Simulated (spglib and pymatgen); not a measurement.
## LaSnPd in Pnma

Space group Pnma (No. 62); a = 7.676 Å, b = 4.734 Å, c = 7.963 Å, α = 90.00°, β = 90.00°, γ = 90.00°

| atom | site | symmetry | x | y | z |
|---|---|---|---|---|---|
| La | 4c | .m. | 0.0157 | 0.2500 | 0.3000 |
| Sn | 4c | .m. | 0.1838 | 0.2500 | 0.9140 |
| Pd | 4c | .m. | 0.2024 | 0.7500 | 0.0862 |

What layers does a cut along (011) meet, and what is the surface unit cell?

Surface mesh 7.676 Å × 9.264 Å, angle 90.0°, area 71.11 Å². The stacking repeats (up to a lateral shift) every 4.069 Å. Layers (atoms within 0.1 Å grouped), per mesh:

```csv
layer,height (Å),atoms,gap to next (Å)
1,0.00,Pd2 Sn2,1.16
2,1.16,La2,0.41
3,1.57,La2,1.16
4,2.74,Sn2 Pd2,1.33
```

Structure: Materials Project mp-1095476, relaxed with DFT. By spglib and pymatgen, symprec 0.01 Å.
